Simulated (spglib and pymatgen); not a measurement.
Space group Immm (No. 71); a = 3.453 Å, b = 3.551 Å, c = 4.677 Å, α = β = γ = 90.00°

```json
[
 {"atom": "Sn", "site": "2a", "symmetry": "mmm", "x": "0.0000", "y": "0.0000", "z": "0.0000"}
]
```

The cell is strained by +2 % along [010]; perpendicular directions and fractional coordinates are kept.

### Question
Which space group has the crystal after this change?

### Answer
Orthorhombic, point group mmm (order 8, from 8), Pearson symbol oI2. Geometry alone; nothing is said of energy. Sites in one of the equivalent settings:

Space group Immm (No. 71); a = 3.453 Å, b = 3.622 Å, c = 4.677 Å, α = β = γ = 90.00°

```csv
atom,site,symmetry,x,y,z
Sn,2a,mmm,0.0000,0.0000,0.0000
```

The structure is the DFT-relaxed one (GGA, GGA+U or r2SCAN) of Materials Project entry mp-623511. Analysis: spglib and pymatgen, 0.01 Å.
